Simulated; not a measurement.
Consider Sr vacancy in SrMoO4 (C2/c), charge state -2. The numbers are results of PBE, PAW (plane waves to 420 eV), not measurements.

Settings: 96 host sites, the relaxed PBE lattice, the Γ point alone, smearing 0.01 eV, spin-restricted, no image-charge correction. Static, classical nuclei. The charge state is imposed; whether it is stable for some Fermi level was not computed. Forms of the defect that were not tried may lie lower.

One image of a converged migration path:

```
CELL_PARAMETERS angstrom
     15.45062     0.00000    -0.07783
      0.00000    12.19354     0.00000
     -7.68429     0.00000     7.76573
ATOMIC_POSITIONS crystal
  Sr 0.99705 0.87227 0.87277
  Sr 0.50985 0.87573 0.37830
  Sr 0.49894 0.87106 0.87375
  Sr 0.25305 0.62499 0.12983
  Sr 0.09095 0.80508 0.47180
  Sr 0.75039 0.62510 0.12668
  Sr 0.74205 0.62206 0.62474
  Mo 0.26304 0.88947 0.36225
  Mo 0.25094 0.87713 0.88402
  Mo 0.75140 0.87270 0.37528
  Mo 0.75111 0.87716 0.87798
  Mo 0.99957 0.62199 0.12071
  Mo 0.98886 0.60579 0.64102
  Mo 0.49984 0.62170 0.12462
  Mo 0.50023 0.62538 0.62600
  O  0.43033 0.70568 0.17055
  O  0.44154 0.71430 0.67780
  O  0.94294 0.70421 0.18875
  O  0.92591 0.68922 0.69656
  O  0.32631 0.80935 0.30507
  O  0.30413 0.79799 0.81120
  O  0.81491 0.78668 0.32627
  O  0.81913 0.79384 0.82949
  O  0.06805 0.69929 0.06801
  O  0.05771 0.69762 0.60952
  O  0.56375 0.70134 0.06639
  O  0.56601 0.70390 0.56953
  O  0.20016 0.79316 0.39942
  O  0.18339 0.79884 0.93666
  O  0.68558 0.79375 0.43084
  O  0.68736 0.79797 0.93610
  O  0.37726 0.54739 0.43751
  O  0.38746 0.53337 0.95480
  O  0.87196 0.53737 0.43808
  O  0.87501 0.54412 0.93370
  O  0.37495 0.95653 0.06835
  O  0.37759 0.96092 0.56306
  O  0.86614 0.96329 0.05183
  O  0.87234 0.95150 0.56350
  O  0.11094 0.53694 0.29651
  O  0.11404 0.52650 0.82569
  O  0.61987 0.54472 0.31643
  O  0.62050 0.54570 0.81394
  O  0.13559 0.96798 0.17848
  O  0.13290 0.95508 0.69531
  O  0.63057 0.95213 0.18815
  O  0.63123 0.95475 0.68692
  Sr 0.25066 0.37940 0.38446
  Sr 0.24893 0.37545 0.86855
  Sr 0.74553 0.37322 0.37141
  Sr 0.75041 0.37517 0.87852
  Sr 0.00120 0.12426 0.13138
  Sr 0.99856 0.12063 0.61792
  Sr 0.50037 0.12449 0.12405
  Sr 0.50448 0.12560 0.62989
  Mo 0.99516 0.37212 0.37196
  Mo 0.00245 0.37231 0.87726
  Mo 0.49803 0.37165 0.37617
  Mo 0.50358 0.36984 0.88059
  Mo 0.24802 0.12606 0.12399
  Mo 0.25345 0.12347 0.62796
  Mo 0.74715 0.12800 0.12181
  Mo 0.75183 0.12686 0.62542
  O  0.18107 0.20758 0.17469
  O  0.18221 0.20176 0.67545
  O  0.67683 0.20768 0.17064
  O  0.68406 0.20645 0.67695
  O  0.06740 0.29362 0.32520
  O  0.06862 0.28955 0.82619
  O  0.56585 0.29211 0.32443
  O  0.57328 0.28961 0.83103
  O  0.31900 0.20644 0.07853
  O  0.31950 0.20578 0.57608
  O  0.81863 0.20673 0.07422
  O  0.81781 0.20621 0.57138
  O  0.43176 0.29201 0.42963
  O  0.43104 0.29066 0.92643
  O  0.92734 0.28951 0.42165
  O  0.93098 0.29215 0.92232
  O  0.14041 0.03871 0.44666
  O  0.13203 0.04681 0.93479
  O  0.63346 0.04639 0.43928
  O  0.63021 0.04474 0.93790
  O  0.11914 0.44987 0.06716
  O  0.10810 0.45112 0.55683
  O  0.62048 0.45333 0.06458
  O  0.61646 0.45204 0.56227
  O  0.36645 0.04450 0.31080
  O  0.37265 0.04342 0.81438
  O  0.86133 0.04846 0.30602
  O  0.87066 0.04607 0.80911
  O  0.37947 0.45241 0.19272
  O  0.39001 0.44828 0.69622
  O  0.87676 0.45456 0.18698
  O  0.88361 0.45412 0.69054
```
Cell charge -2.

Question: Which atoms (counted from 1) feel the largest forces?

Answer: 
```csv
atom,element,Fx,Fy,Fz (eV/Å)
5,Sr,-0.36,0.86,-0.27
25,O,0.17,-0.07,-0.05
28,O,-0.07,-0.06,0.09
8,Mo,-0.06,-0.07,0.03
19,O,0.09,0.03,-0.03
80,O,-0.03,-0.08,0.02
13,Mo,0.08,0.02,-0.03
40,O,0.00,-0.07,-0.05
```
